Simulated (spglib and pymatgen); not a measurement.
Ba3Sr in Fm-3m

Space group Fm-3m (No. 225); a = b = c = 10.0256 Å, α = β = γ = 90.00°

| atom | site | symmetry | x | y | z |
|---|---|---|---|---|---|
| Ba | 8c | -43m | 0.2500 | 0.2500 | 0.2500 |
| Ba | 4b | m-3m | 0.5000 | 0.5000 | 0.5000 |
| Sr | 4a | m-3m | 0.0000 | 0.0000 | 0.0000 |

In the conventional cell, repeated periodically, the Ba atom at (0.2500, 0.2500, 0.2500) of the first cell is removed; no atom relaxes.

Problem. Which space group has the crystal after this change?

Solution. Cubic, point group -43m (order 24, from 48), Pearson symbol cP15. Sites in one of the equivalent settings:

Space group P-43m (No. 215); a = b = c = 10.0256 Å, α = β = γ = 90.00°

| atom | site | symmetry | x | y | z |
|---|---|---|---|---|---|
| Ba | 3c | -42.m | 0.0000 | 0.5000 | 0.5000 |
| Ba | 3d | -42.m | 0.0000 | 0.0000 | 0.5000 |
| Ba | 4e | .3m | 0.2500 | 0.2500 | 0.2500 |
| Sr | 4e | .3m | 0.7500 | 0.7500 | 0.7500 |
| Ba | 1b | -43m | 0.5000 | 0.5000 | 0.5000 |

Coordinates from mp-1183330 of the Materials Project (computed, not measured). Analysis: spglib and pymatgen, 0.01 Å.
